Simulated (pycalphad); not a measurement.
An equivalent pycalphad script:

```python
from pycalphad import Database, equilibrium, calculate, variables as v
import numpy as np
db = Database('COST507.tdb')
comps = ['AL', 'CU', 'ZN', 'VA']
phases = ['ALCU_DELTA', 'ALCU_EPSILON', 'ALCU_ETA', 'ALCU_PRIME', 'ALCU_THETA', 'ALCU_ZETA', 'BCC_B2', 'CUZN_GAMMA', 'FCC_A1', 'GAMMA_D83', 'GAMMA_H', 'HCP_A3', 'HCP_ZN', 'LIQUID']
eq = equilibrium(db, comps, phases, {v.X('CU'): 0.0088, v.X('ZN'): 0.0029, v.T: np.arange(1100, 349, -40), v.P: 101325, v.N: 1}, output=['HM', 'SM'])
```

Computed with pycalphad from the COST 507 light-alloy database (1999), at 1 atm. The database dates from 1999; later assessments differ in places, in temperatures and in the compounds included. Not assessed as a whole: an extrapolation from subsystems, which can miss ternary compounds. Phase fractions are per mole of atoms. Kinetics are ignored, which matters at the lower temperatures.

Results at three of the temperatures:

```
T = 660.00 K, P = 101325 Pa, N = 1 mol of atoms
G = -23400 J/mol, H = 9463 J/mol, S = 49.79 J/(mol K)  (SER reference)
chemical potentials (J/mol): Al -22911, Cu -68954, Zn -51645
phase             fraction      x(Al)      x(Cu)      x(Zn)
FCC_A1              0.9901     0.9915     0.0056     0.0029
ALCU_THETA          0.0099     0.6717     0.3283       none
```

```
T = 500.00 K, P = 101325 Pa, N = 1 mol of atoms
G = -16055 J/mol, H = 4841 J/mol, S = 41.79 J/(mol K)  (SER reference)
chemical potentials (J/mol): Al -15594, Cu -62006, Zn -33960
phase             fraction      x(Al)      x(Cu)      x(Zn)
FCC_A1              0.9756     0.9963   0.000709     0.0030
ALCU_THETA          0.0244     0.6674     0.3326       none
```

```
T = 380.00 K, P = 101325 Pa, N = 1 mol of atoms
G = -11460 J/mol, H = 1666 J/mol, S = 34.54 J/(mol K)  (SER reference)
chemical potentials (J/mol): Al -11019, Cu -57675, Zn -21659
phase             fraction      x(Al)      x(Cu)      x(Zn)
FCC_A1              0.9738     0.9970   5.41e-05     0.0030
ALCU_THETA          0.0262     0.6667     0.3333       none
```

Changes of the phase set, refined by bisection:

```json
[
 {"T (°C)": "653.8", "phases above": "LIQUID", "phases below": "FCC_A1 + LIQUID"},
 {"T (°C)": "606.7", "phases above": "FCC_A1 + LIQUID", "phases below": "FCC_A1"},
 {"T (°C)": "432.3", "phases above": "FCC_A1", "phases below": "ALCU_THETA + FCC_A1"}
]
```

Database names, with the compositions (at.%) that they take in these runs: ALCU_THETA: Al 67 Cu 33. FCC_A1 is fcc. An entry "none" or "no" means that the model of the phase leaves that element out.
